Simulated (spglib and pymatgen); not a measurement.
Simulated powder pattern, Cu Kα1, λ = 1.54056 Å (kinematic, ideal powder, no thermal factors, no anomalous dispersion; the 14 strongest lines at most, above 1 %, up to 2θ = 90°):

```csv
2θ (°),I/Imax (%)
21.70,34
25.11,11
28.13,100
30.88,90
42.26,27
46.14,43
47.99,57
51.54,16
59.74,21
68.77,15
71.64,23
73.06,14
75.87,14
84.13,18
```

Task: Which structure gives this pattern?
A. MgTe2, Pa-3 (No. 205), a = b = c = 7.0874 Å, α = β = γ = 90.00°
B. Mg2Si, Fm-3m (No. 225), a = b = c = 6.3396 Å, α = β = γ = 90.00°
C. TiTe2, P-3m1 (No. 164), a = b = 3.8242 Å, c = 6.7183 Å, α = β = 90.00°, γ = 120.00°
D. SnTe, Fm-3m (No. 225), a = b = c = 6.3716 Å, α = β = γ = 90.00°

Result: A, MgTe2, Pa-3 (No. 205), a = b = c = 7.0874 Å, α = β = γ = 90.00°

Other candidates: TiTe2, DFT-relaxed, Materials Project mp-1907; SnTe, DFT-relaxed, Materials Project mp-1883; Mg2Si, DFT-relaxed, Materials Project mp-1367.

Structure: Materials Project mp-2604, relaxed with DFT. (spglib and pymatgen; tolerance 0.01 Å.)
